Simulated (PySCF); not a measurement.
Gas-phase reaction: BOF + F ⇌ BF2 + O

Energies from PySCF, thermal terms from the rigid-rotor harmonic-oscillator model, ideal gas at 1 bar. Table values come from the NASA 1993 polynomials. After a fit of one offset per element over all species, the range-separated, M06-2X, PBE0/def2-QZVP and CCSD(T)/def2-TZVPP enthalpies, where run, lie to one side of the table for BOF (+19 kJ/mol), BF2 (+92 kJ/mol): a fault of the table's entry, another state or a shared error of the levels is possible; this was not checked at source. † marks an energy on the PBE0/def2-TZVP geometry and frequencies; other levels use their own. 6-31G* has spherical d functions here. Open shells (unrestricted): F (multiplicity 2, electronic degeneracy 6), BF2 (multiplicity 2), O (multiplicity 3, electronic degeneracy 9); the rest are closed-shell singlets. Spin-orbit splitting is ignored; it lowers the true energy and changes the entropy of F, O. B3LYP is the form with VWN-RPA correlation. For this reaction the table lies outside the span of B3LYP, CCSD(T), M06-2X, MP2, PBE0, r2SCAN, ωB97M-V, ωB97X-V in their largest bases here; which side is off was not settled. The harmonic model lacks anharmonicity and excited electronic states, which grow with temperature; levels with a mode under 35 cm⁻¹ are left out. The table's entry may be an old estimate for BOF, BF2 (not checked at source).

| level | ΔH°(298 K), kJ | minus table | ΔG°(1400 K), kJ |
|---|---|---|---|
| table | 181.8 | - | 149.2 |
| B3LYP/6-31G* | 238.6 | 56.8 | 208.9 |
| B3LYP/def2-TZVP† | 245.0 | 63.2 | 214.4 |
| BLYP/def2-TZVP† | 257.4 | 75.6 | 226.8 |
| LDA/def2-TZVP† | 279.8 | 98.0 | 249.2 |
| ωB97X-V/def2-TZVP† | 244.9 | 63.1 | 214.3 |
